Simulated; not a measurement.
Zero-point energy: PBE against PBE0 for 8 period-3 main-group species (kcal/mol; each level at its own relaxed geometries; where no basis is named, def2-TZVP; DFT functionals carry a dispersion term only where D3 is named).

```csv
species,quantity,PBE
"trisilane (SMILES [SiH3][SiH2][SiH3]), singlet",harmonic zero-point energy,40.18
"AlCl3, singlet",harmonic zero-point energy,2.93
"Al(Me)2H (SMILES [CH3][AlH][CH3]), singlet",harmonic zero-point energy,46.91
"SiH(Me)3 (SMILES C[SiH](C)C), singlet",harmonic zero-point energy,72.42
"Al2(mu-Cl)2H4, singlet",harmonic zero-point energy,19.54
"disilazane, singlet",harmonic zero-point energy,40.16
"Al(OH)3 (SMILES [OH][Al]([OH])[OH]), singlet",harmonic zero-point energy,25.07
"[H5OSi2]+, singlet",harmonic zero-point energy,27.85
```

Problem. Predict the sign and size of the difference between PBE and PBE0 for these rows.

Solution. Over these rows PBE lies above PBE0 in 0 and below it in 8. Mean signed difference -1.07 kcal/mol (median -1.13), mean absolute 1.07 kcal/mol. Range: -2.04 (SiH(Me)3 (SMILES C[SiH](C)C), singlet) to -0.10 (AlCl3, singlet); the mean absolute value is 3.0 % of the mean PBE0 value.

| species | quantity | PBE | PBE0 | PBE − PBE0 |
|---|---|---|---|---|
| SiH(Me)3 (SMILES C[SiH](C)C), singlet | harmonic zero-point energy | 72.42 | 74.46 | -2.04 |
| Al(Me)2H (SMILES [CH3][AlH][CH3]), singlet | harmonic zero-point energy | 46.91 | 48.22 | -1.32 |
| trisilane (SMILES [SiH3][SiH2][SiH3]), singlet | harmonic zero-point energy | 40.18 | 41.46 | -1.28 |
| disilazane, singlet | harmonic zero-point energy | 40.16 | 41.43 | -1.28 |
| [H5OSi2]+, singlet | harmonic zero-point energy | 27.85 | 28.83 | -0.97 |
| Al(OH)3 (SMILES [OH][Al]([OH])[OH]), singlet | harmonic zero-point energy | 25.07 | 26.01 | -0.94 |
| Al2(mu-Cl)2H4, singlet | harmonic zero-point energy | 19.54 | 20.15 | -0.61 |
| AlCl3, singlet | harmonic zero-point energy | 2.93 | 3.04 | -0.10 |

PBE0 is itself an approximate functional, so these are differences between two approximations. How the rows were picked: each rests on the lowest structure that PBE0 found for a species, here main-group singlets alone, and only if it has the bonds drawn (isomer and cluster sets apart). 8 such values of this class stand on points that pass the checks (modes over 15 cm⁻¹, clear bonding, no singlet with degenerate open orbitals and, where defined, T1 under 0.022 for singlets or 0.03 for open shells and <S²> within 0.1 of the pure value); species with a large T1 in CCSD(T) are not taken. For 8 of them PBE reaches like points (same bonds, angles within 12°, torsions within 30°, angle sums at three-coordinate atoms within 8°) that pass too. All of them are shown. Differences are taken before rounding.
